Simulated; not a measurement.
# How many bands does the GW gap of KBaLaWO6 (F-43m) need?, part 2 of 2

Aim: see how the G0W0 gap of KBaLaWO6 (F-43m) on PBE moves with empty bands and screening cutoff, and what each rung costs.

G0W0 on PBE, plane waves, PAW; PAW set soft_1. Known limits of the many-body steps: not at the basis limit; f levels unsure; no spin-orbit coupling; coarse k mesh.

So far. Step 4 (899 empty bands, screening to 180 eV): Against the run with 4×4×4 mesh, 417 empty bands, screening to 108 eV, PAW set soft_1 files, the gap moves by +0.04 eV.

### 5. Changing the k mesh: 2×2×2 mesh, 417 empty bands, screening to 108 eV, PAW set soft_1 files

Only the mesh changes. It samples the long-range screening, which converges on its own terms. Bands and cutoff differ from the step before, so it is read against an earlier run that matches them.

The input, input.yaml:

```yaml
crystal:
  lattice:
    - [0.0, 4.34454689, 4.34454689]
    - [4.34454689, 0.0, 4.34454689]
    - [4.34454689, 4.34454689, 0.0]
  atoms:
    - { symbol: K, position: [0.25, 0.25, 0.25] }
    - { symbol: Ba, position: [0.75, 0.75, 0.75] }
    - { symbol: La, position: [0.0, 0.0, 0.0] }
    - { symbol: W, position: [0.5, 0.5, 0.5] }
    - { symbol: O, position: [0.72548586, 0.27451414, 0.27451414] }
    - { symbol: O, position: [0.27451414, 0.72548586, 0.72548586] }
    - { symbol: O, position: [0.72548586, 0.72548586, 0.27451414] }
    - { symbol: O, position: [0.27451414, 0.27451414, 0.72548586] }
    - { symbol: O, position: [0.27451414, 0.72548586, 0.27451414] }
    - { symbol: O, position: [0.72548586, 0.27451414, 0.72548586] }
kpoints:
  mp_grid: { grid: [2, 2, 2] }
hamiltonian:
  xc: pbe
  pseudopotentials: { kind: paw, paw: { folder: soft_1 } }
scf:
  occupations: { method: fixed }
gw:
  n_empty_bands: 417
  ecut_chi: 108
  qp_bands: [v3, c3]
  qp_kpoints: band_edges
  screening: { model: contour_deformation }
```

On the command line:

```
dft run input.yaml --threads 2 --pin off --max-ram 92160MiB --backend cuda --events-out ev --progress --plain --runs-dir out --devices 1 --max-vram 13GiB
```

Numbers of over 12 decimals in the logs are rounded to 6 here.

The program printed:

```text
GPUs: using 1 of 1 available (devices: 1).
[...]
GPU FFT provider: cuFFT
GPU libraries: cuBLAS 13.8.2, cuFFT 12.4.0, cuSOLVER 12.3.4
Crystal: 10 atoms, lattice volume = 164.007 Å³
Basis set: ecut = 420 eV, 3143 PW (Γ)
Bands: 50, of which v1, the nominal top of the filled ones, is band 40 counted from 1 (39 counted from 0)
Symmetry: 24 space group operations
[...]
k-points: 3 of 8
[...]
1    39      7.4661   -24.8575     4.6634   -19.7533  0.7199     7.0213     7.0253  root
[...]
2    40      7.7934   -25.4640     4.7362   -20.3245  0.7202     7.3870     7.3902  root
     2    41     10.2930   -12.6381    -4.4015   -17.7875  0.7852    11.0487    11.0409  root
     2    42     11.6441   -16.5515    -4.3969   -21.9828  0.7509    12.6975    12.6784  root
     2    43     11.6441   -16.5515    -4.3969   -21.9828  0.7509    12.6975    12.6784  root
[key lines of the parts left out:]
SCF converged after 10 iterations
Free energy (F): -27540.036551 eV
Fermi energy:    7.824571 eV
```

Elapsed: 17 s, on 1 × NVIDIA H100 80GB HBM3 (shared by 6 runs) with 2 threads of AMD EPYC 7R13 (Zen 3), shared host; peak memory 1.3 GiB.

This step gave:

```yaml
bands_summed: 457
rpa_eps_infinity_on_this_mesh_eigenvalues: 4.911, 4.911, 4.911
plane_waves_in_the_screening_matrix: 411
g0w0_gap_on_the_mesh: 3.615 eV
k_of_the_valence_top: 0, 0, 0
k_of_the_conduction_bottom: 0, -0.5, -0.5
starting_gap_on_the_mesh: 2.468 eV
least_direct_g0w0_gap_on_the_computed_points: 3.651 eV
```

Against the run with 4×4×4 mesh, 417 empty bands, screening to 108 eV, PAW set soft_1 files, the gap moves by −0.05 eV, while the start moved by −0.03 eV.

### 6. Changing the frequency model: 4×4×4 mesh, 899 empty bands, screening to 180 eV, plasmon pole, PAW set soft_1 files

A plasmon pole stands in for the full frequency dependence of the screening; this run shows what that costs in accuracy. Bands and cutoff differ from the step before, so it is read against an earlier run that matches them.

input.yaml, as its differences from that of step 5:

```diff
@@ -17,3 +17,3 @@
 kpoints:
-  mp_grid: { grid: [2, 2, 2] }
+  mp_grid: { grid: [4, 4, 4] }
 hamiltonian:
@@ -24,6 +24,6 @@
 gw:
-  n_empty_bands: 417
-  ecut_chi: 108
+  n_empty_bands: 899
+  ecut_chi: 180.0
   qp_bands: [v3, c3]
   qp_kpoints: band_edges
-  screening: { model: contour_deformation }
+  screening: { model: godby_needs }
```

The program printed:

```text
GPUs: using 1 of 1 available (devices: 1).
[...]
GPU FFT provider: cuFFT
GPU libraries: cuBLAS 13.8.2, cuFFT 12.4.0, cuSOLVER 12.3.4
Crystal: 10 atoms, lattice volume = 164.007 Å³
Basis set: ecut = 420 eV, 3143 PW (Γ)
Bands: 50, of which v1, the nominal top of the filled ones, is band 40 counted from 1 (39 counted from 0)
Symmetry: 24 space group operations
[...]
k-points: 8 of 64 (time reversal used)
[...]
1    39      7.6241   -25.1168     4.5043   -20.0741  0.7561     7.0838     7.0857  root
[...]
7    40      7.5687   -25.2273     4.4591   -20.2128  0.7586     7.0114     7.0132  root
     7    41     10.9921   -14.5997    -4.4264   -19.9289  0.8007    11.8985    11.8948  root
     7    42     11.0396   -14.9450    -4.3614   -20.2446  0.7983    11.9820    11.9779  root
     7    43     11.6307   -16.5367    -4.4261   -21.9680  0.7860    12.6444    12.6359  root
[key lines of the parts left out:]
SCF converged after 10 iterations
Free energy (F): -27540.160047 eV
Fermi energy:    7.794920 eV
```

The job ended after 99 s (1 × NVIDIA H100 80GB HBM3 (shared by 6 runs) with 2 threads; peak memory 6.5 GiB).

This step gave:

```
bands summed                                 : 939
plasmon-pole fit frequency                   : 25.93 eV
RPA ε∞ on this mesh (eigenvalues)            : 4.418, 4.418, 4.418
plane waves in the screening matrix          : 893
G0W0 gap on the mesh                         : 3.673 eV
k of the valence top                         : 0, 0, 0
k of the conduction bottom                   : 0, -0.5, -0.5
starting gap on the mesh                     : 2.495 eV
least direct G0W0 gap on the computed points : 3.713 eV
```

Against the run with 4×4×4 mesh, 899 empty bands, screening to 180 eV, PAW set soft_1 files, the gap moves by −0.03 eV.

### 7. Changing the files and raising the bands: 4×4×4 mesh, 1333 empty bands, screening to 234 eV, hard PAW files

Other atomic data (hard PAW) test the pseudisation: the cutoff goes from 420 to 930 eV and the valence electrons from 80 to 94, which opens shells that were frozen. Bands and screening cutoff change too, so the step is no clean test of the files.

This step: G0W0 on PBE, plane waves, PAW.

input.yaml, as its differences from that of step 6:

```diff
@@ -20,3 +20,3 @@
   xc: pbe
-  pseudopotentials: { kind: paw, paw: { folder: soft_1 } }
+  pseudopotentials: { kind: paw, source: dft }
 scf:
@@ -24,6 +24,6 @@
 gw:
-  n_empty_bands: 899
-  ecut_chi: 180.0
+  n_empty_bands: 1333
+  ecut_chi: 234.0
   qp_bands: [v3, c3]
   qp_kpoints: band_edges
-  screening: { model: godby_needs }
+  screening: { model: contour_deformation }
```

The program printed:

```text
GPUs: using 1 of 1 available (devices: 1).
[...]
GPU FFT provider: cuFFT
GPU libraries: cuBLAS 13.8.2, cuFFT 12.4.0, cuSOLVER 12.3.4
Crystal: 10 atoms, lattice volume = 164.007 Å³
Basis set: ecut = 930 eV, 10489 PW (Γ)
Bands: 57, of which v1, the nominal top of the filled ones, is band 47 counted from 1 (46 counted from 0)
Symmetry: 24 space group operations
[...]
k-points: 8 of 64 (time reversal used)
[...]
1    46      8.1947   -25.1188     4.2372   -20.0715  0.7155     7.3708     7.3846  root
[...]
7    47      8.1397   -25.2457     4.1894   -20.2270  0.7188     7.2960     7.3104  root
     7    48     11.5694   -14.5587    -4.7065   -19.8911  0.7680    12.2007    12.1954  root
     7    49     11.6165   -14.9028    -4.6529   -20.2055  0.7651    12.2721    12.2663  root
     7    50     12.2100   -16.4970    -4.7887   -21.9367  0.7462    12.8680    12.8610  root
[key lines of the parts left out:]
SCF converged after 11 iterations
Free energy (F): -35048.721491 eV
Fermi energy:    8.365236 eV
```

It took 2.8 min on 1 × NVIDIA H100 80GB HBM3 (shared by 6 runs) with 2 threads; peak memory 6.8 GiB; 4 min of CPU time.

Numbers from this step:

- bands summed: 1380
- RPA ε∞ on this mesh (eigenvalues): 4.414, 4.414, 4.414
- plane waves in the screening matrix: 1363
- G0W0 gap on the mesh: 3.762 eV
- k of the valence top: 0, 0, 0
- k of the conduction bottom: 0, -0.5, -0.5
- starting gap on the mesh: 2.499 eV
- least direct G0W0 gap on the computed points: 3.798 eV

Against the run with 4×4×4 mesh, 899 empty bands, screening to 180 eV, PAW set soft_1 files, the gap moves by +0.05 eV.

### 8. Convergence and cost

Times are wall times on 1 × NVIDIA H100 80GB HBM3 (shared by 6 runs) with 2 threads of AMD EPYC 7R13 (Zen 3), shared host, good to a factor of about two.

```tsv
mesh	files	frequency	bands summed	cutoff (eV)	start (eV)	G0W0 (eV)	time	host memory (GiB)
4×4×4	PAW set soft_1	contour deformation	187	54	2.495	3.802	21 s	1.3
4×4×4	PAW set soft_1	contour deformation	457	108	2.495	3.664	40 s	1.7
4×4×4	PAW set soft_1	contour deformation	939	180	2.495	3.707	72 s	3.0
2×2×2	PAW set soft_1	contour deformation	457	108	2.468	3.615	17 s	1.3
4×4×4	PAW set soft_1	plasmon pole	939	180	2.495	3.673	99 s	6.5
4×4×4	hard PAW	contour deformation	1380	234	2.499	3.762	2.8 min	6.8
```

How the two edges are built up, in eV (the quasiparticle level is the starting level plus Σx plus Σc less Vxc):

```tsv
run	edge	start	Σx	Σc	Vxc	Z	QP
187 bands	valence top	7.79	-25.49	4.90	-20.43	0.73	7.63
187 bands	conduction bottom	10.29	-12.80	-3.86	-17.80	0.80	11.43
457 bands	valence top	7.79	-25.49	4.66	-20.43	0.72	7.39
457 bands	conduction bottom	10.29	-12.80	-4.23	-17.80	0.79	11.06
939 bands	valence top	7.79	-25.49	4.44	-20.43	0.72	7.17
939 bands	conduction bottom	10.29	-12.80	-4.41	-17.80	0.79	10.88
```

### 9. Summary of results

| Quantity | Value |
| --- | --- |
| 187 bands, 54 eV | 3.802 eV |
| 457 bands, 108 eV | 3.664 eV |
| 939 bands, 180 eV | 3.707 eV |
| mesh and start | 4×4×4, PBE |

From 187 to 939 bands the gap moves by −0.09 eV while the time grows 3.4-fold. Σc changes by −0.46 eV at the valence top and −0.55 eV at the conduction bottom, so the levels themselves move more than the gap between them. The gap turns back along the series, so no limit is drawn from it. On the 2×2×2 mesh in place of 4×4×4 the gap differs by −0.05 eV, of which −0.03 eV is already in the start. The plasmon-pole model gives −0.03 eV against contour deformation, 3 % of the correction, and saved no time in this program. With hard PAW files and 1380 bands the gap is 3.76 eV. Empty 4f levels lie among the conduction bands. Their place in the start is unsure; it enters the screening, and the edge itself where they lie low. The many-body steps are scalar-relativistic: spin-orbit coupling is not in them.

[Paths, hosts, dates, memory and timing lines, banners, echoed tables and standing remarks are left out of the program output.]

[Logs are printed without paths, hosts, clocks, repeated set-up lines and the standing remarks that a program may print on its own settings, such as how far it seeks lower states.]

[Runs of the session that timed out or met a known fault of the program may be left out.]

[Cells called generated may have been cut or substituted from an entry of the Crystallography Open Database or the Materials Project.]

[Hosts, paths, dates, database ids (printed as entryN), source tags and the programs' standing remarks are cut or masked in the printed files.]
